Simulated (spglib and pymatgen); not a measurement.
# CaSiPd: a form to analyse

```cif
data_Ca4Pd4Si4
_chemical_formula_sum 'Ca4 Si4 Pd4'
_space_group_name_H-M_alt 'P21/c'
_space_group_IT_number 14
_space_group_name_Hall '-P 2ybc'
_cell_length_a 5.90367
_cell_length_b 5.77057
_cell_length_c 7.75880
_cell_angle_alpha 90.000
_cell_angle_beta 116.619
_cell_angle_gamma 90.000
loop_
_atom_site_label
_atom_site_type_symbol
_atom_site_symmetry_multiplicity
_atom_site_Wyckoff_symbol
_atom_site_fract_x
_atom_site_fract_y
_atom_site_fract_z
_atom_site_occupancy
Ca1 Ca 4 e 0.20318 0.37194 0.38475 1
Si1 Si 4 e 0.22069 0.61861 0.04708 1
Pd1 Pd 4 e 0.61439 0.38800 0.18838 1
```

Task: List the strongest reflections for Cu Kα radiation (λ = 1.54184 Å).

Result: Simulated powder pattern, Cu Kα, λ = 1.54184 Å (kinematic, ideal powder, no thermal factors, no anomalous dispersion; the 30 strongest lines at most, above 1 %, up to 2θ = 90°):

| 2θ (°) | d (Å) | I/Imax (%) | hkl |
|---|---|---|---|
| 16.80 | 5.278 | 80 | (100) |
| 20.02 | 4.436 | 24 | (011) |
| 22.18 | 4.008 | 55 | (-1 1 1) |
| 22.83 | 3.895 | 26 | (110) |
| 25.69 | 3.468 | 17 | (002) |
| 28.24 | 3.161 | 53 | (-1 1 2) |
| 33.64 | 2.664 | 100 | (021) |
| 34.20 | 2.622 | 58 | (-2 1 1) |
| 35.79 | 2.509 | 54 | (-2 1 2) |
| 36.84 | 2.440 | 53 | (102) |
| 37.47 | 2.400 | 33 | (210) |
| 38.13 | 2.360 | 77 | (-1 1 3) |
| 40.47 | 2.229 | 95 | (121) |
| 44.71 | 2.027 | 23 | (211) |
| 46.23 | 1.964 | 17 | (-3 0 2) |
| 50.00 | 1.824 | 15 | (-1 1 4) |
| 50.30 | 1.814 | 13 | (-2 2 3) |
| 53.46 | 1.714 | 14 | (-1 3 2) |
| 55.32 | 1.661 | 14 | (014) |
| 58.29 | 1.583 | 17 | (-2 3 2) |
| 59.16 | 1.562 | 19 | (-3 2 3) |
| 59.47 | 1.554 | 12 | (230) |
| 59.67 | 1.549 | 14 | (123) |
| 59.93 | 1.543 | 12 | (-1 3 3) |
| 62.08 | 1.495 | 12 | (311) |
| 63.18 | 1.472 | 10 | (-4 0 2) |
| 64.60 | 1.443 | 14 | (040) |
| 73.53 | 1.288 | 9.6 | (034) |
| 74.56 | 1.273 | 14 | (-4 2 1) |
| 76.75 | 1.242 | 9.8 | (142) |

The structure is the DFT-relaxed one (GGA, GGA+U or r2SCAN) of Materials Project entry mp-8842. Analysis: spglib and pymatgen, 0.01 Å.
